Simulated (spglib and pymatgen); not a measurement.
**DyAgTe2 in P3m1**

Space group P3m1 (No. 156); a = 4.471 Å, b = 4.471 Å, c = 7.325 Å, α = 90.00°, β = 90.00°, γ = 120.00°

```json
[
 {"atom": "Dy", "site": "1a", "symmetry": "3m.", "x": "0.0000", "y": "0.0000", "z": "0.0147"},
 {"atom": "Ag", "site": "1b", "symmetry": "3m.", "x": "0.3333", "y": "0.6667", "z": "0.6110"},
 {"atom": "Te", "site": "1b", "symmetry": "3m.", "x": "0.3333", "y": "0.6667", "z": "0.2359"},
 {"atom": "Te", "site": "1c", "symmetry": "3m.", "x": "0.6667", "y": "0.3333", "z": "0.7684"}
]
```

In a 2×2×2 supercell of the conventional cell, repeated periodically, the Te atom at (0.3333, 0.6667, 0.2359) of the first cell is replaced by Sc; no atom relaxes.

Q: Which space group has the crystal after this change?

A: Trigonal, point group 3m (order 6, from 6), Pearson symbol hP32. Geometry alone; nothing is said of energy. Sites in one of the equivalent settings:

Space group P3m1 (No. 156); a = b = 8.942 Å, c = 14.649 Å, α = β = 90.00°, γ = 120.00°

```csv
atom,site,symmetry,x,y,z
Dy,3d,.m.,0.3333,0.1667,0.0074
Dy,3d,.m.,0.3333,0.1667,0.5074
Dy,1b,3m.,0.3333,0.6667,0.0074
Dy,1b,3m.,0.3333,0.6667,0.5074
Ag,1a,3m.,0.0000,0.0000,0.3055
Ag,1a,3m.,0.0000,0.0000,0.8055
Ag,3d,.m.,0.5000,0.5000,0.3055
Ag,3d,.m.,0.5000,0.5000,0.8055
Sc,1a,3m.,0.0000,0.0000,0.1179
Te,1a,3m.,0.0000,0.0000,0.6179
Te,3d,.m.,0.5000,0.5000,0.1179
Te,3d,.m.,0.5000,0.5000,0.6179
Te,3d,.m.,0.1667,0.3333,0.3842
Te,3d,.m.,0.1667,0.3333,0.8842
Te,1c,3m.,0.6667,0.3333,0.3842
Te,1c,3m.,0.6667,0.3333,0.8842
```

Coordinates from mp-1225301 of the Materials Project (computed, not measured). By spglib and pymatgen, symprec 0.01 Å.
